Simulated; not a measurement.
The band gap in a series of structures.

Cell A: BN (zinc blende, F-43m), 2 atoms in the cell, k-point mesh 16×16×16 on the run's own vectors.
```
BN
1.0
    0.00000     1.81236     1.81236
    1.81236     0.00000     1.81236
    1.81236     1.81236     0.00000
B N
1 1
Direct
  0.00000   0.00000   0.00000
  0.25000   0.25000   0.25000
```

Cell B: BN (wurtzite, P6₃mc), 4 atoms in the cell, k-point mesh 18×18×8 on the run's own vectors.
```yaml
crystal:
  lattice:
    - [2.55458, 0.00000, 0.00000]
    - [-1.27729, 2.21233, 0.00000]
    - [0.00000, 0.00000, 4.22452]
  atoms:
    - { symbol: B, position: [0.66667, 0.33333, 0.99980] }
    - { symbol: B, position: [0.33333, 0.66667, 0.49980] }
    - { symbol: N, position: [0.66667, 0.33333, 0.62520] }
    - { symbol: N, position: [0.33333, 0.66667, 0.12520] }
```

Cell C: BN (P4₂/mnm), 8 atoms in the cell; this is a structure built by hand that this text hasn't matched to a measured one, k-point mesh 14×8×8 on the run's own vectors.
```
BN
1.0
    0.00000     0.00000     2.54965
    4.42326     0.00000     0.00000
    0.00000     4.42326     0.00000
B N
4 4
Cartesian
  0.77082   0.77082   0.00000
  3.65244   3.65244   0.00000
  1.44081   2.98246   1.27482
  2.98246   1.44081   1.27482
  0.82879   3.59447   0.00000
  3.59447   0.82879   0.00000
  3.04042   3.04042   1.27482
  1.38284   1.38284   1.27482
```

Computed with an electronic-structure code (plane waves, PAW), the program's default PAW set, cutoff 420 eV, 500 eV for r2SCAN. The structures are at rest with PBE; other levels are single points on them. Neutral cells; Fermi-Dirac smearing of at most 0.05 eV in the solids, energies taken to zero width. The lattices are those relaxed with PBE, so at other levels the solids can be strained, which adds to the spread. No structure search was made; lower ones may exist. A dispersion term ran beside these levels; it doesn't touch the electrons. Gaps are highest filled to lowest empty Kohn-Sham level on the run's k-point mesh, states of defects and surfaces included; edges off the mesh make the true gap smaller, and under 0.08 eV counts as none.

Task: Predict the band gap (eV) of each cell with r2SCAN.

Result: 
| cell | r2SCAN |
|---|---|
| A | 4.99 (indirect) |
| B | 5.77 (indirect) |
| C | 5.36 (indirect) |

With r2SCAN the value is lowest for A and highest for B.

Task: And at the other levels?

Result: 
| system | PBE |
|---|---|
| A | 4.46 (indirect) |
| B | 5.23 (indirect) |
| C | 4.83 (indirect) |

With PBE the value is lowest for A and highest for B.

The program is a first-principles code.
